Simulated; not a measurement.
Input and output of a self-consistent single point for GaMo3 (P1, 8 atoms in the cell) (unnamed code)

Method: LDA (PW92), PAW files made with PBE (plane waves; the unnamed code).

The input file:

Input for the unnamed code:
```yaml
# GaMo3
crystal:
  lattice:
    - [4.945290, 0.000000, 0.000000]
    - [0.000000, 4.945290, 0.000000]
    - [0.000000, 0.000000, 4.945290]
  atoms:
    - { symbol: Ga, position: [-0.010719, 0.000125, 0.004506] }
    - { symbol: Ga, position: [0.506524, 0.509410, 0.494869] }
    - { symbol: Mo, position: [0.243300, -0.003130, 0.501468] }
    - { symbol: Mo, position: [0.766127, -0.003420, 0.498870] }
    - { symbol: Mo, position: [0.493810, 0.754763, 0.000308] }
    - { symbol: Mo, position: [0.497509, 0.249333, -0.002913] }
    - { symbol: Mo, position: [-0.002475, 0.494704, 0.755600] }
    - { symbol: Mo, position: [0.005923, 0.498216, 0.247292] }
basis:
  ecutwfc: 30.9 Ry
kpoints:
  mp_grid:
    grid: [6, 6, 6]
hamiltonian:
  xc: lda
  pseudopotentials:
    paw: { folder: ./paw }
    kind: paw
scf:
  occupations:
    method: gaussian
    width: 0.0073 Ry
output:
  forces: true
  eigenvalues: true
  stress: true
```

The program printed (abridged):

```
WARN dft: RAYON_NUM_THREADS=1 ignored (pool sized by the plan → 1); use --threads N
Pseudopotentials: kind: paw
Pseudopotential: Ga, paw, valence charge 13
Pseudopotential: Mo, paw, valence charge 14
Crystal: 8 atoms, lattice volume = 120.941 Å³
Basis set: ecut = 420.4159175005146 eV, 2373 PW (Γ)
Bands: 66, of which v1, the nominal top of the filled ones, is band 55 counted from 1 (54 counted from 0)
Symmetry: 1 space group operations
Space group: P1 (ITA 1), of the structure as read, at distance tolerance 4.9e-5 Å
k-points: 112 of 216 (time reversal used)
PAW frozen core: Ga, regenerated for the run's functional, and the local potential with it
PAW frozen core: Mo, regenerated for the run's functional, and the local potential with it
Initial density: superposition of atomic densities (chi_scale 0.1, normalization cell, long waves kept (reshape's long-wave potential 0.00 eV rms))
Initial wavefunctions: pseudopotential atomic-orbital guess
Eigensolver: davidson
Functional: x = slater, c = lda
SCF iter   1: F=—  HF=-36478.435813 eV  |F-HF|=—  |Δ(HF+E_count)|=         —  Δρ=1.08e-1  dr2=1.71e1  ethr=3.10e-3  ⟨swp⟩=5.2  Hψ=22635  notcnv=0
all-band conjugate gradients solve this SCF's bands
preconditioner: auto → Kerker (q_TF=auto, 2.686 Å⁻¹)
SCF iter   2: F=—  HF=-36474.146866 eV  |F-HF|=—  |Δ(HF+E_count)|=    4.29e0  Δρ=5.73e-2  dr2=4.64e0  ethr=3.10e-3  ⟨swp⟩=2.1  Hψ=14481  notcnv=0  defer=395
SCF iter   3: F=—  HF=-36472.647188 eV  |F-HF|=—  |Δ(HF+E_count)|=    1.50e0  Δρ=9.20e-3  dr2=6.10e-2  ethr=3.10e-3  ⟨swp⟩=3.5  Hψ=14112  notcnv=0  defer=396
SCF iter   4: F=—  HF=-36472.645290 eV  |F-HF|=—  |Δ(HF+E_count)|=   1.90e-3  Δρ=4.82e-3  dr2=1.19e-2  ethr=5.54e-5  ⟨swp⟩=2.1  Hψ=12801  notcnv=0  defer=385
SCF iter   5: F=—  HF=-36472.627892 eV  |F-HF|=—  |Δ(HF+E_count)|=   1.74e-2  Δρ=9.20e-4  dr2=9.85e-4  ethr=1.08e-5  ⟨swp⟩=2.1  Hψ=10302  notcnv=0  defer=385
SCF iter   6: F=—  HF=-36472.627917 eV  |F-HF|=—  |Δ(HF+E_count)|=   2.54e-5  Δρ=2.91e-4  dr2=8.52e-5  ethr=8.96e-7  ⟨swp⟩=2.0  Hψ=10500  notcnv=0  defer=385
SCF iter   7: F=—  HF=-36472.627886 eV  |F-HF|=—  |Δ(HF+E_count)|=   3.10e-5  Δρ=3.68e-5  dr2=1.12e-6  ethr=7.74e-8  ⟨swp⟩=2.5  Hψ=13085  notcnv=0  defer=385
SCF iter   8: F=—  HF=-36472.627887 eV  |F-HF|=—  |Δ(HF+E_count)|=   6.16e-7  Δρ=1.36e-5  dr2=2.34e-7  ethr=9.09e-11  ⟨swp⟩=10.8  Hψ=30368  notcnv=0
SCF iter   9: F=—  HF=-36472.627887 eV  |F-HF|=—  |Δ(HF+E_count)|=   4.67e-9  Δρ=1.08e-5  dr2=1.03e-7  ethr=9.09e-11  ⟨swp⟩=4.0  Hψ=23743  notcnv=0
SCF iter  10: F=-36472.627886 eV  HF=-36472.627886 eV  |F-HF|=1.81e-9  |Δ(HF+E_count)|=   1.25e-7  Δρ=2.10e-6  dr2=5.61e-9  ethr=9.09e-11  ⟨swp⟩=4.0  Hψ=20174  notcnv=0
SCF 1 converged in 10 iterations: F = -36472.627886 eV  dr2 = 5.61e-9
SCF converged after 10 iterations
Free energy (F): -36472.627886 eV
Harris-Foulkes:  -36472.627886 eV  (|F-HF|=1.81e-9)
Internal energy: -36472.607554 eV  (E = F + TS)
E sigma→0 (E₀):  -36472.617720 eV
Entropy (-TS):   -0.020333 eV (-2.542 meV/atom)
Fermi energy:    19.068706 eV
--- Per-component energies (eV) ---
  E_band       = -306.450951
  E_kinetic    = 2767.236682
  E_local      = -6789.979701  (includes V_loc(G=0)·N_el)
  E_nonlocal   = 741.889278
  E_hartree    = 3104.920627
  E_xc         = -1180.978849
  E_vxc        = -1433.670371  (∫ρ·V_xc dr)
  E_paw        = -22432.171466  (= ΣΔE_a)
  E_vpaw       = -1801.765611  (= ΣTr[D̂ρ^β])
  E_aug_tail   = -0.000162  (compensation charges beyond the density's cutoff)
  E_ewald      = -12689.817818
  E_core_change = 6.293856  (= ΣΔE_core)
  E_smearing   = -0.020333  (= −TS)
  E_closure    = 0.000000  (closes the sum)
  Σ components = -36472.627886   (vs F -36472.627886, Δ=0.00e0)
--- Forces (eV/Å), atoms counted from 1 ---
  atom   1  Ga     0.35725484    -0.12302864    -0.22790410
  atom   2  Ga    -0.19459962    -0.48754596     0.18936368
  atom   3  Mo     1.21565641     0.26480400     0.01446061
  atom   4  Mo    -1.54896252     0.27899009     0.17259136
  atom   5  Mo     0.17491201    -0.42559906    -0.11752715
  atom   6  Mo    -0.03605085     0.21577383     0.07574822
  atom   7  Mo     0.24604178     0.23753574    -0.56543114
  atom   8  Mo    -0.21425056     0.03907155     0.45869655
  max |Σ_I F_I| component: 1.96e-6 eV/Å
--- Stress (GPa, compression-positive) ---
       -8.503182      -0.038803       0.092063
       -0.038804      -9.011331      -0.111734
        0.092063      -0.111734      -8.301679
  P = ⅓ Tr σ = -8.6054 GPa (-86.054 kbar)
  The stress holds the Pulay correction. Without it, at fixed plane waves, as pw.x and ABINIT print it: P = -8.6178 GPa
--- Band table (eV; the first three rows and the last of 112) ---
  k-point 0: bands = ["-41.8510", "-41.7540", "-41.7475", "-41.4548", "-41.4501", "-41.4153", "-17.0916", "-17.0649", "-16.8920", "-16.1142", "-16.1000", "-16.0738", "-15.6550", "-15.6518", "-15.6398", "-15.6232", "-15.6175", "-15.6150", "-15.5074", [...]
  k-point 1: bands = ["-41.8401", "-41.7581", "-41.7339", "-41.4721", "-41.4545", "-41.4153", "-17.0823", "-17.0194", "-16.8242", "-16.1067", "-16.0971", "-16.0412", "-15.6985", "-15.6824", "-15.6597", "-15.6311", "-15.5759", "-15.5666", "-15.5176", [...]
  k-point 2: bands = ["-41.8161", "-41.7713", "-41.6900", "-41.5295", "-41.4545", "-41.4154", "-17.0692", "-17.0093", "-16.5040", "-16.0925", "-16.0905", "-15.9558", "-15.7452", "-15.7413", "-15.6943", "-15.6098", "-15.5552", "-15.5413", "-15.5268", [...]
  k-point 111: bands = ["-41.6826", "-41.6489", "-41.6415", "-41.6045", "-41.5911", "-41.5203", "-16.3741", "-16.1603", "-16.1091", "-16.0483", "-15.9804", "-15.9602", "-15.9519", "-15.8049", "-15.6855", "-15.6770", "-15.6563", "-15.6393", [...]
```

The run converged in 10 iterations.

The starting cell comes from a database of computed structures (which also holds hypothetical and non-ambient phases and stackings), without a prior relaxation at this level. Its atoms were displaced at random from the sites of space group no. 223. Spin polarisation is off. With a pressure of about -9 GPa the cell is away from its equilibrium volume at this level. Forces in this geometry exceed 1 eV/Å. The unnamed code's pressure includes its estimate of the finite-basis (Pulay) stress.

Cost on one core of a shared machine: roughly 50 s.
